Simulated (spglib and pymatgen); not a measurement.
Space group Fm-3m (No. 225); a = 5.2099 Å, b = 5.2099 Å, c = 5.2099 Å, α = 90.00°, β = 90.00°, γ = 90.00°

| atom | site | symmetry | x | y | z |
|---|---|---|---|---|---|
| Yb | 4a | m-3m | 0.0000 | 0.0000 | 0.0000 |
| H | 8c | -43m | 0.2500 | 0.2500 | 0.2500 |
| H | 4b | m-3m | 0.5000 | 0.5000 | 0.5000 |

All H atoms are moved by 0.15 Å along [001], the rest is kept.

Question: Which space group has the crystal after this change?

Answer: Tetragonal, point group 4mm (order 8, from 48), Pearson symbol tI8. Sites in one of the equivalent settings:

Space group I4mm (No. 107); a = b = 3.684 Å, c = 5.210 Å, α = β = γ = 90.00°

| atom | site | symmetry | x | y | z |
|---|---|---|---|---|---|
| Yb | 2a | 4mm | 0.0000 | 0.0000 | 0.0000 |
| H | 4b | 2mm. | 0.0000 | 0.5000 | 0.2212 |
| H | 2a | 4mm | 0.0000 | 0.0000 | 0.4712 |

Structure: Materials Project mp-634930, relaxed with DFT. Worked out with spglib and pymatgen to 0.01 Å.
